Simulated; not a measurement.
SiC (zinc blende; 3C polytype), cell Si32C32, started from the crystal [in the run: it stayed crystalline; mean temperature 2093 K (target 2250 K)]; MD at a mean temperature of 2093 K and a mean pressure of -1.4 GPa, 2.6 ps sampled (in preparation the cell's shape was held), k-points: Γ only, no spin polarisation or spin-orbit coupling.

Prepared at the same level. The cell wasn't fully relaxed to the target pressure: the run's mean is -1.4 GPa. On the run's last frame a denser k-mesh moved the forces by 0.071 eV/Å rms, the static pressure by 0.00 GPa and the free energy by -58 meV/atom, which is about how far such values are converged. Warnings of the run: stress scf threshold loose, symmetry auto disabled.

Problem. What first peak of g(C-C); first peak of g(Si-Si); first peak of g(C-Si) does PBE give?

Solution. 
| Property | Value |
|---|---|
| first peak of g(C-C) | 3.14 Å, height 5.5 |
| first peak of g(Si-Si) | 3.14 Å, height 5.5 |
| first peak of g(C-Si) | 1.90 Å, height 6.4 |
